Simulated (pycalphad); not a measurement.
CALPHAD calculation (pycalphad, COST 507 light-alloy database (1999)), 1 atm. The database dates from 1999; later assessments differ in places, in temperatures and in the compounds included. Phase fractions are per mole of atoms.

### Question
Give the equilibrium state of Al-28Mg (at.%) at 575 K.

### Answer
ALMG_BETA, fraction 0.652, with 38.9 Mg at.%; FCC_A1, fraction 0.348, with 7.7 Mg at.%.

### Question
Give the equilibrium state of Al-28Mg (at.%) at 750 K.

### Answer
LIQUID, fraction 0.751, with 32.7 Mg at.%; FCC_A1, fraction 0.249, with 13.8 Mg at.%.

Database names, with the compositions (at.%) that they take in these runs: ALMG_BETA: Al 61 Mg 39. FCC_A1 is fcc.
